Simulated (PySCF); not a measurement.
Gas-phase reaction: SiF2(OH)2 + 3 SiF2 = 2 SiHF2 + 4 F + Si2O2

Energies from PySCF, thermal terms from the rigid-rotor harmonic-oscillator model, ideal gas at 1 bar. † marks an energy on the PBE0/def2-TZVP geometry and frequencies; other levels use their own. MP2 freezes the core. 6-31G* has spherical d functions here. Open shells (unrestricted): SiHF2 (multiplicity 2), F (multiplicity 2, electronic degeneracy 6); the rest are closed-shell singlets. Spin-orbit splitting is ignored; it lowers the true energy and changes the entropy of F. B3LYP is the form with VWN-RPA correlation. No R ln 2 is added for the mirror-image form of SiF2(OH)2. SiF2(OH)2, SiHF2, Si2O2: computed as isolated molecules; such fragments, hydroxides, amides, oligomers or adducts are transient or little studied in the gas. MP2 isn't extrapolated to the basis-set limit; its ΔH°(298 K) is 2003.8 kJ in def2-SVP and 2132.3 kJ in def2-TZVPP. The harmonic model lacks anharmonicity and excited electronic states, which grow with temperature; levels with a mode under 35 cm⁻¹ are left out. Internal rotation in SiF2(OH)2 is treated as a harmonic vibration of one conformer, which makes the entropy rough.

```
level             ΔE electronic, kJ  ΔH°(298 K), kJ  ΔS°(298 K), J/K  ΔG°(600 K), kJ
----------------  -----------------  --------------  ---------------  --------------
B3LYP/def2-TZVP†               2059            2030              361            1812
BLYP/def2-TZVP†                2091            2063              361            1845
HF/6-31G*                      1473            1445              357            1230
MP2/def2-SVP†                  2032            2004              361            1786
MP2/def2-TZVPP†                2161            2132              361            1914
```
ΔH° is lowest at HF/6-31G* and highest at MP2/def2-TZVPP†. No reference value is set beside these.
